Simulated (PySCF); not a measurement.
Gas-phase reaction: Si + 2 CF4 ⇌ SiF4 + 2 CF2

Computed with PySCF and rigid-rotor harmonic-oscillator thermochemistry at 1 bar. Table values come from the NASA 1993 polynomials. After a fit of one offset per element over all species, the range-separated, M06-2X, PBE0/def2-QZVP and CCSD(T)/def2-TZVPP enthalpies, where run, lie to one side of the table for CF2 (-21 kJ/mol): a fault of the table's entry, another state or a shared error of the levels is possible; this was not checked at source. † marks an energy on the PBE0/def2-TZVP geometry and frequencies; other levels use their own. CCSD(T) freezes the core. Open shells (unrestricted): Si (multiplicity 3, electronic degeneracy 9); the rest are closed-shell singlets. Spin-orbit splitting is ignored; it lowers the true energy and changes the entropy of Si. CCSD(T) isn't extrapolated to the basis-set limit; its ΔH°(298 K) is -381.3 kJ in def2-SVP and -553.3 kJ in def2-TZVPP. The harmonic model lacks anharmonicity and excited electronic states, which grow with temperature; levels with a mode under 35 cm⁻¹ are left out. The table's entry may be an old estimate for CF2 (not checked at source).

log10 K (1 bar standard state):

```
T (K)  table  CCSD(T)/def2-SVP†  CCSD(T)/def2-TZVPP†  HF/def2-TZVP†  PBE/def2-SVP
-----  -----  -----------------  -------------------  -------------  ------------
800     40.6               28.8                 40.0           36.9          26.4
1200    28.3               20.5                 27.9           25.9          18.9
1400    24.8               18.1                 24.5           22.7          16.7
1800    20.1               14.8                 19.8           18.4          13.8
2500    15.4               11.6                 15.2           14.2          10.9
```
Ten kJ in ΔG° is worth 0.65 decades in K at 800 K and 0.21 at 2500 K.
